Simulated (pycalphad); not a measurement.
An equivalent pycalphad script:

```python
from pycalphad import Database, equilibrium, calculate, variables as v
import numpy as np
db = Database('COST507.tdb')
comps = ['TA', 'AL', 'VA']
phases = ['AL3M_D022', 'AL3TA2_H', 'AL3TA2_L', 'BCC_A2', 'FCC_A1', 'LIQUID', 'SIGMA']
eq = equilibrium(db, comps, phases, {v.X('AL'): 0.2, v.T: np.arange(3050, 499, -100), v.P: 101325, v.N: 1}, output=['HM', 'SM'])
```

Computed with pycalphad from the COST 507 light-alloy database (1999), at 1 atm. No gas phase is included, though pure Al would boil below 3050 K. The database dates from 1999; later assessments differ in places, in temperatures and in the compounds included. Phase fractions are per mole of atoms. Diffusion is slow at the low end, where real alloys seldom reach equilibrium.

Results at three of the temperatures:

```
T = 1650.00 K, P = 101325 Pa, N = 1 mol of atoms
G = -116531 J/mol, H = 22335 J/mol, S = 84.16 J/(mol K)  (SER reference)
chemical potentials (J/mol): Ta -108153, Al -150042
phase             fraction      x(Ta)      x(Al)
SIGMA               0.6777     0.7297     0.2703
BCC_A2              0.3223     0.9478     0.0522
```

```
T = 1150.00 K, P = 101325 Pa, N = 1 mol of atoms
G = -77046 J/mol, H = 7149 J/mol, S = 73.21 J/(mol K)  (SER reference)
chemical potentials (J/mol): Ta -66227, Al -120322
phase             fraction      x(Ta)      x(Al)
SIGMA               0.7281     0.7327     0.2673
BCC_A2              0.2719     0.9803     0.0197
```

```
T = 650.00 K, P = 101325 Pa, N = 1 mol of atoms
G = -44192 J/mol, H = -7206 J/mol, S = 56.90 J/(mol K)  (SER reference)
chemical potentials (J/mol): Ta -30953, Al -97150
phase             fraction      x(Ta)      x(Al)
SIGMA               0.7475     0.7333     0.2667
BCC_A2              0.2525     0.9974     0.0026
```

Changes of the phase set, refined by bisection:

| T (K) | phases above | phases below |
|---|---|---|
| 2880.3 | liquid | bcc + liquid |
| 2270.5 | bcc + liquid | bcc + SIGMA |

Database names, with the compositions (at.%) that they take in these runs: SIGMA: Ta 72 Al 27. BCC_A2 is bcc.
